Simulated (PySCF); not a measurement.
The scaffold benzene 1,4 carries different groups X. All species are isolated molecules in the gas phase. One relaxed conformer stands for each flexible species; it need not be the lowest. Strings in code marks are SMILES. All members: neutral, multiplicity 1. Level: B3LYP-D3(BJ)/def2-SVP (PySCF), beside PBE-D3(BJ)/def2-SVP // B3LYP-D3(BJ)/def2-SVP (PySCF) at the same geometries. B3LYP has the VWN-RPA correlation part, as in Gaussian.  Orbital energies are measured against the vacuum level.

```tsv
species	LUMO, PBE (eV)	LUMO, B3LYP-D3(BJ) (eV)
`Bc1ccc(B)cc1` (H–B–C–C torsion 0°, C–C–B–H torsion 180°)	-3.71	-2.99
`O=Cc1ccc(C=O)cc1` (O–C–C–C torsion 0°, C–C–C–O torsion 180°)	-3.54	-2.84
`FC(F)(F)c1ccc(C(F)(F)F)cc1`	-2.36	withheld
`C#Cc1ccc(C#C)cc1`	-2.34	-1.69
`Fc1ccc(F)cc1`	-1.58	-0.90
`Oc1ccc(O)cc1` (H–O–C–C torsion 0°, C–C–O–H torsion -180°)	-1.02	-0.34
```

### Question
Fit y = a + b·x, y being the LUMO at the first level, to the 5 complete rows by least squares, with x = the PBE value in eV. Give a, b and the rms residual, and predict the withheld value.

### Answer
Means of the 5 rows: x̄ = -2.438, ȳ = -1.752 eV. Σ(x − x̄)² = 5.5889 and Σ(x − x̄)(y − ȳ) = 5.513, so b = 0.986 and a = ȳ − b·x̄ = 0.652 eV. The rms residual is 0.018 eV. At x = -2.36 the line gives -1.67 eV. The run for `FC(F)(F)c1ccc(C(F)(F)F)cc1` gave -1.72 eV, so the line is off by 0.05 eV, more than twice the rms residual.

Codes: PySCF.
